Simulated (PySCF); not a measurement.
C3H12AlN, charge +1, doublet, geometry from GFN2-xTB (such geometries of metal compounds can be far from the true shape) (a state made from the parent by changing its charge; the spin is typed, not shown lowest); PySCF with CCSD(T)/STO-3G.

Here is a job for PySCF.
```python
from pyscf import gto, scf, cc

mol = gto.M(
    atom='''
Al   -0.142130    0.069631    0.117655
C     0.059095    2.062369   -0.135822
H     1.055196    2.396970    0.157906
H    -0.674458    2.560241    0.499045
H    -0.130733    2.345888   -1.172160
C     0.423976   -0.656757    1.914215
H     1.394530   -0.255588    2.210023
H     0.467910   -1.746869    1.900881
H    -0.317159   -0.349248    2.652586
C    -1.790194   -0.765238   -0.696363
H    -2.657540   -0.423231   -0.130877
H    -1.746383   -1.853876   -0.638381
H    -1.912383   -0.459390   -1.736545
N     1.337364   -0.655189   -1.107063
H     1.363859   -1.676747   -1.119988
H     2.266873   -0.344014   -0.817869
H     1.219171   -0.355259   -2.076868
''',
    basis='sto-3g',
    charge=1,
    spin=1,
    verbose=4,
)

mf = scf.UHF(mol)
mf.kernel()

mycc = cc.CCSD(mf)
mycc.kernel()
et = mycc.ccsd_t()
print('E(CCSD(T)) = %.10f' % (mycc.e_tot + et))
```

Output, abridged:

```
PySCF version 2.14.0

[INPUT] verbose = 4
[INPUT] num. atoms = 17
[INPUT] num. electrons = 49
[INPUT] charge = 1
[INPUT] spin (= nelec alpha-beta = 2S) = 1
[INPUT] symmetry False subgroup None
[INPUT] Mole.unit = angstrom
[INPUT] Symbol           X                Y                Z      unit          X                Y                Z       unit  Magmom
[INPUT]  1 Al    -0.142130000000   0.069631000000   0.117655000000 AA   -0.268586774084   0.131583519780   0.222335727186 Bohr   0.0
[INPUT]  2 C      0.059095000000   2.062369000000  -0.135822000000 AA    0.111673365331   3.897312577793  -0.256666381691 Bohr   0.0
[INPUT]  3 H      1.055196000000   2.396970000000   0.157906000000 AA    1.994031447737   4.529616828799   0.298399093426 Bohr   0.0
[INPUT]  4 H     -0.674458000000   2.560241000000   0.499045000000 AA   -1.274540902522   4.838154302883   0.943058373834 Bohr   0.0
[INPUT]  5 H     -0.130733000000   2.345888000000  -1.172160000000 AA   -0.247049565443   4.433085838904  -2.215061374170 Bohr   0.0
[INPUT]  6 C      0.423976000000  -0.656757000000   1.914215000000 AA    0.801198523389  -1.241090860391   3.617342093534 Bohr   0.0
[INPUT]  7 H      1.394530000000  -0.255588000000   2.210023000000 AA    2.635279772490  -0.482991320725   4.176338198990 Bohr   0.0
[INPUT]  8 H      0.467910000000  -1.746869000000   1.900881000000 AA    0.884221750945  -3.301103985493   3.592144485389 Bohr   0.0
[INPUT]  9 H     -0.317159000000  -0.349248000000   2.652586000000 AA   -0.599343647941  -0.659983069552   5.012661061856 Bohr   0.0
[INPUT] 10 C     -1.790194000000  -0.765238000000  -0.696363000000 AA   -3.382976369840  -1.446090240110  -1.315935353281 Bohr   0.0
[INPUT] 11 H     -2.657540000000  -0.423231000000  -0.130877000000 AA   -5.022022765077  -0.799790677426  -0.247321686005 Bohr   0.0
[INPUT] 12 H     -1.746383000000  -1.853876000000  -0.638381000000 AA   -3.300185578596  -3.503317908904  -1.206365253126 Bohr   0.0
[INPUT] 13 H     -1.912383000000  -0.459390000000  -1.736545000000 AA   -3.613880115274  -0.868121284364  -3.281594452983 Bohr   0.0
[INPUT] 14 N      1.337364000000  -0.655189000000  -1.107063000000 AA    2.527251688853  -1.238127769828  -2.092045872639 Bohr   0.0
[INPUT] 15 H      1.363859000000  -1.676747000000  -1.119988000000 AA    2.577319982523  -3.168592610186  -2.116470582799 Bohr   0.0
[INPUT] 16 H      2.266873000000  -0.344014000000  -0.817869000000 AA    4.283769129171  -0.650092243016  -1.545548415772 Bohr   0.0
[INPUT] 17 H      1.219171000000  -0.355259000000  -2.076868000000 AA    2.303899289012  -0.671342213287  -3.924711716873 Bohr   0.0

nuclear repulsion = 234.416532128445
number of shells = 29
number of NR pGTOs = 123
number of NR cGTOs = 41
basis = sto-3g
ecp = {}

******** <class 'pyscf.scf.uhf.UHF'> ********
method = UHF
initial guess = minao
damping factor = 0
level_shift factor = 0
DIIS = <class 'pyscf.scf.diis.CDIIS'>
diis_start_cycle = 1
diis_space = 8
diis_damp = 0
SCF conv_tol = 1e-09
SCF conv_tol_grad = None
SCF max_cycles = 50
direct_scf = True
direct_scf_tol = 1e-13
number electrons alpha = 25  beta = 24
Set gradient conv threshold to 3.16228e-05
init E= -411.912188384238

cycle= 1 E= -411.767698707178  delta_E= 0.144  |g|= 0.197  |ddm|= 3.09
cycle= 2 E= -411.805865512908  delta_E= -0.0382  |g|= 0.0641  |ddm|= 0.379
cycle= 3 E= -411.811189053759  delta_E= -0.00532  |g|= 0.0294  |ddm|= 0.132
cycle= 4 E= -411.812771158194  delta_E= -0.00158  |g|= 0.0132  |ddm|= 0.0823
cycle= 5 E= -411.813258937825  delta_E= -0.000488  |g|= 0.00418  |ddm|= 0.0626
cycle= 6 E= -411.813299844313  delta_E= -4.09e-05  |g|= 0.00202  |ddm|= 0.0151
cycle= 7 E= -411.813316116256  delta_E= -1.63e-05  |g|= 0.00147  |ddm|= 0.0087
cycle= 8 E= -411.813327358112  delta_E= -1.12e-05  |g|= 0.00124  |ddm|= 0.00708
cycle= 9 E= -411.813338464049  delta_E= -1.11e-05  |g|= 0.00127  |ddm|= 0.00712
cycle= 10 E= -411.81332957794  delta_E= 8.89e-06  |g|= 0.00124  |ddm|= 0.00569
cycle= 11 E= -411.813266968212  delta_E= 6.26e-05  |g|= 0.00102  |ddm|= 0.0452
cycle= 12 E= -411.813204861508  delta_E= 6.21e-05  |g|= 0.00079  |ddm|= 0.0638
cycle= 13 E= -411.813183304833  delta_E= 2.16e-05  |g|= 0.000565  |ddm|= 0.0408
cycle= 14 E= -411.813176505404  delta_E= 6.8e-06  |g|= 0.000393  |ddm|= 0.0388
cycle= 15 E= -411.813176710727  delta_E= -2.05e-07  |g|= 0.000306  |ddm|= 0.00353
cycle= 16 E= -411.813176895759  delta_E= -1.85e-07  |g|= 6.41e-05  |ddm|= 0.00397
cycle= 17 E= -411.813176876889  delta_E= 1.89e-08  |g|= 9.15e-05  |ddm|= 0.00522
cycle= 18 E= -411.813176859676  delta_E= 1.72e-08  |g|= 8.19e-05  |ddm|= 0.00327
cycle= 19 E= -411.813176869372  delta_E= -9.7e-09  |g|= 8.19e-06  |ddm|= 0.000861
cycle= 20 E= -411.813176869545  delta_E= -1.73e-10  |g|= 4.58e-06  |ddm|= 8.53e-05
Extra cycle  E= -411.813176869575  delta_E= -2.99e-11  |g|= 2.34e-06  |ddm|= 9.59e-06
converged SCF energy = -411.813176869575  <S^2> = 0.81708794  2S+1 = 2.065999

******** <class 'pyscf.cc.uccsd.UCCSD'> ********
CC2 = 0
CCSD nocc = (np.int64(25), np.int64(24)), nmo = (41, 41)
max_cycle = 50
direct = 0
conv_tol = 1e-07
conv_tol_normt = 1e-06
diis_space = 6
diis_start_cycle = 0
diis_start_energy_diff = 1e+09
Init t2, MP2 energy = -0.25073599566455
Init E_corr(UCCSD) = -0.250735995671992
cycle = 1  E_corr(UCCSD) = -0.302120142563528  dE = -0.0513841469  norm(t1,t2) = 0.0934925
cycle = 2  E_corr(UCCSD) = -0.319677536360197  dE = -0.0175573938  norm(t1,t2) = 0.0406021
cycle = 3  E_corr(UCCSD) = -0.3323172329442  dE = -0.0126396966  norm(t1,t2) = 0.0209894
cycle = 4  E_corr(UCCSD) = -0.332150549867636  dE = 0.000166683077  norm(t1,t2) = 0.00541484
cycle = 5  E_corr(UCCSD) = -0.332100113739971  dE = 5.04361277e-05  norm(t1,t2) = 0.0014938
cycle = 6  E_corr(UCCSD) = -0.332107674027541  dE = -7.56028757e-06  norm(t1,t2) = 0.000550449
cycle = 7  E_corr(UCCSD) = -0.332099205362508  dE = 8.46866503e-06  norm(t1,t2) = 0.000169515
cycle = 8  E_corr(UCCSD) = -0.33210050522278  dE = -1.29986027e-06  norm(t1,t2) = 6.09375e-05
cycle = 9  E_corr(UCCSD) = -0.332101027423651  dE = -5.22200871e-07  norm(t1,t2) = 2.65243e-05
cycle = 10  E_corr(UCCSD) = -0.332101412897683  dE = -3.85474032e-07  norm(t1,t2) = 9.96703e-06
cycle = 11  E_corr(UCCSD) = -0.332101105943285  dE = 3.06954397e-07  norm(t1,t2) = 3.71154e-06
cycle = 12  E_corr(UCCSD) = -0.332100866062472  dE = 2.39880813e-07  norm(t1,t2) = 1.7748e-06
cycle = 13  E_corr(UCCSD) = -0.332100781553754  dE = 8.45087179e-08  norm(t1,t2) = 8.59635e-07
UCCSD converged
E(UCCSD) = -412.1452776511287  E_corr = -0.332100781553754
UCCSD(T) correction = -0.00309275949839278
E(CCSD(T)) = -412.1483704106
```
